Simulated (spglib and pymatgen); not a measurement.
## Ti4CoBi2 in I4/mcm

Space group I4/mcm (No. 140); a = 10.5605 Å, b = 10.5605 Å, c = 4.8533 Å, α = 90.00°, β = 90.00°, γ = 90.00°

```csv
atom,site,symmetry,x,y,z
Ti,16k,m..,0.0798,0.1930,0.0000
Co,4a,422,0.0000,0.0000,0.2500
Bi,8h,m.2m,0.3592,0.1408,0.0000
```

Question: What layers does a cut along (100) meet, and what is the surface unit cell?

Answer: Surface mesh 4.853 Å × 10.560 Å, angle 90.0°, area 51.25 Å². The stacking repeats (up to a lateral shift) every 5.280 Å. Layers (atoms within 0.1 Å grouped), per mesh:

```csv
layer,height (Å),atoms,gap to next (Å)
1,0.00,Ti2,0.55
2,0.55,Bi2,0.64
3,1.20,Ti2,0.84
4,2.04,Co2,0.84
5,2.88,Ti2,0.64
6,3.52,Bi2,0.55
7,4.08,Ti2,1.20
```

Structure: Materials Project mp-567883, relaxed with DFT. Worked out with spglib and pymatgen to 0.01 Å.
